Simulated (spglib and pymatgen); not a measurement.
Space group P6₃/mmc (No. 194); a = 7.254 Å, b = 7.254 Å, c = 5.839 Å, α = 90.00°, β = 90.00°, γ = 120.00°

```csv
atom,site,symmetry,x,y,z
Y,6h,mm2,0.1674,0.3348,0.2500
Ho,2d,-6m2,0.6667,0.3333,0.2500
```

Q: List all atoms of the conventional cell.

A: 8 atoms, in fractional coordinates:

```csv
atom,x,y,z
Y,0.1674,0.3348,0.2500
Y,0.1674,0.8326,0.2500
Y,0.3348,0.1674,0.7500
Y,0.6652,0.8326,0.2500
Y,0.8326,0.1674,0.7500
Y,0.8326,0.6652,0.7500
Ho,0.3333,0.6667,0.7500
Ho,0.6667,0.3333,0.2500
```

The structure is the DFT-relaxed one (GGA, GGA+U or r2SCAN) of Materials Project entry mp-1187798. By spglib and pymatgen, symprec 0.01 Å.
